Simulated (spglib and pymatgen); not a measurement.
Simulated powder pattern, Fe Kα, λ = 1.93735 Å (kinematic, ideal powder, no thermal factors, no anomalous dispersion; the 14 strongest lines at most, above 1 %, up to 2θ = 90°):

| 2θ (°) | I/Imax (%) |
|---|---|
| 30.35 | 69 |
| 33.69 | 100 |
| 34.36 | 36 |
| 35.85 | 84 |
| 35.87 | 85 |
| 40.89 | 49 |
| 49.17 | 27 |
| 55.49 | 25 |
| 55.50 | 25 |
| 61.96 | 42 |
| 65.51 | 36 |
| 65.53 | 36 |
| 66.15 | 20 |
| 73.09 | 21 |

Task: Pick the candidate that matches the pattern.
(A) AlP, P6₃mc (No. 186), a = b = 3.8635 Å, c = 6.3414 Å, α = β = 90.00°, γ = 120.00°
(B) ZnS, P3m1 (No. 156), a = b = 3.8090 Å, c = 43.5765 Å, α = β = 90.00°, γ = 120.00°
(C) ZnS, P3m1 (No. 156), a = b = 3.8085 Å, c = 31.1364 Å, α = β = 90.00°, γ = 120.00°
(D) ZnP2, P2₁/c (No. 14), a = 8.8076 Å, b = 7.2561 Å, c = 7.5272 Å, α = γ = 90.00°, β = 102.36°

Result: D, ZnP2, P2₁/c (No. 14), a = 8.8076 Å, b = 7.2561 Å, c = 7.5272 Å, α = γ = 90.00°, β = 102.36°

Other candidates: ZnS, DFT-relaxed, Materials Project mp-556716; AlP, DFT-relaxed, Materials Project mp-8880; ZnS, DFT-relaxed, Materials Project mp-557308.

Coordinates from mp-1392 of the Materials Project (computed, not measured). Analysis: spglib and pymatgen, 0.01 Å.
